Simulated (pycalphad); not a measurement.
Computed with pycalphad from the COST 507 light-alloy database (1999), at 1 atm. The data set is of 1999 and partly superseded. Kinetics are ignored, which matters at the lower temperatures.

# Mg-1.925Al-2.364Li (wt.%): equilibrium cooling sequence

| T (°C) | phases above | phases below |
|---|---|---|
| 624.0 | liquid | hcp + liquid |
| 590.7 | hcp + liquid | hcp |
| 302.2 | hcp | ALLI + hcp |

Changes were sought between steps of 20 K, so a narrower field can be missed.

Database names, with the compositions (at.%) that they take in these runs: ALLI: Li 50 Al 47 Mg 2.
